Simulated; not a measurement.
**MnSi in Fm-3m**

```cif
data_Mn4Si4
_chemical_formula_sum 'Si4 Mn4'
_space_group_name_H-M_alt 'Fm-3m'
_space_group_IT_number 225
_space_group_name_Hall '-F 4 2 3'
_cell_length_a 4.76469
_cell_length_b 4.76469
_cell_length_c 4.76469
_cell_angle_alpha 90.000
_cell_angle_beta 90.000
_cell_angle_gamma 90.000
loop_
_atom_site_label
_atom_site_type_symbol
_atom_site_symmetry_multiplicity
_atom_site_Wyckoff_symbol
_atom_site_fract_x
_atom_site_fract_y
_atom_site_fract_z
_atom_site_occupancy
Si1 Si 4 a 0.00000 0.00000 0.00000 1
Mn1 Mn 4 b 0.50000 0.50000 0.50000 1
```

Task: What layers does a cut along (211) meet, and what is the surface unit cell?

Result: Surface mesh 3.369 Å × 8.253 Å, angle 90.0°, area 27.80 Å². The stacking repeats (up to a lateral shift) every 0.973 Å. Layers (atoms within 0.1 Å grouped), per mesh:

```csv
layer,height (Å),atoms,gap to next (Å)
1,0.00,Si Mn,0.97
```

The structure was relaxed: PBEsol, magnetic, in a state not proven the lowest, no dispersion term. This is a model phase: the elements were set into a structure type, and it need not exist. Worked out with spglib and pymatgen to 0.01 Å.
